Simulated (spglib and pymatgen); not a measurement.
**Nd(CoAs)₂ in I4/mmm**

Space group I4/mmm (No. 139); a = 4.0476 Å, b = 4.0476 Å, c = 10.0803 Å, α = 90.00°, β = 90.00°, γ = 90.00°

| atom | site | symmetry | x | y | z |
|---|---|---|---|---|---|
| Nd | 2a | 4/mmm | 0.0000 | 0.0000 | 0.0000 |
| Co | 4d | -4m2 | 0.0000 | 0.5000 | 0.2500 |
| As | 4e | 4mm | 0.0000 | 0.0000 | 0.3632 |

What layers does a cut along (001) meet, and what is the surface unit cell?

Surface mesh 4.048 Å × 4.048 Å, angle 90.0°, area 16.38 Å². The stacking repeats (up to a lateral shift) every 5.040 Å. Layers (atoms within 0.1 Å grouped), per mesh:

```
layer  height (Å)  atoms  gap to next (Å)
-----  ----------  -----  ---------------
1            0.00     As             1.14
2            1.14    Co2             1.14
3            2.28     As             1.38
4            3.66     Nd             1.38
```

The structure is the DFT-relaxed one (GGA, GGA+U or r2SCAN) of Materials Project entry mp-571382. (spglib and pymatgen; tolerance 0.01 Å.)
